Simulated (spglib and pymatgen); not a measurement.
# Dy₅NiPb₃: one structure

A powder of Dy₅NiPb₃ is hexagonal.

Simulated powder pattern, Cu Kα, λ = 1.54184 Å (kinematic, ideal powder, no thermal factors, no anomalous dispersion; the 18 strongest lines at most, above 1 %, up to 2θ = 90°):

```tsv
2θ (°)	I/Imax (%)
26.60	19
30.04	17
32.94	100
33.22	82
34.17	40
35.17	8.0
41.98	9.5
43.60	18
48.40	16
51.13	30
53.33	8.1
54.79	12
58.64	8.4
59.17	7.6
62.90	9.0
65.51	19
66.17	12
78.22	8.6
```

Task: What lattice and cell parameters give these lines?

Result: Centring P, a = 9.0892 Å, b = 9.0892 Å, c = 6.7023 Å, α = 90.00°, β = 90.00°, γ = 120.00°. Lines: 26.60° (0002), 30.04° (2 1 -3 0), 32.94° (2 1 -3 1), 33.22° (1 1 -2 2), 34.17° (3 0 -3 0), 35.17° (2 0 -2 2), 41.98° (2 2 -4 1), 43.60° (3 1 -4 1), 48.40° (2 2 -4 2), 51.13° (2 1 -3 3), 53.33° (4 1 -5 0), 54.79° (0004), 58.64° (5 0 -5 0), 59.17° (3 1 -4 3), 62.90° (3 3 -6 1), 65.51° (5 0 -5 2), 66.17° (3 0 -3 4), 78.22° (2 1 -3 5). The structure behind the pattern has space group P6₃/mcm (No. 193); the lines alone need not fix it.

The structure is the DFT-relaxed one (GGA, GGA+U or r2SCAN) of Materials Project entry mp-640372. (spglib and pymatgen; tolerance 0.01 Å.)
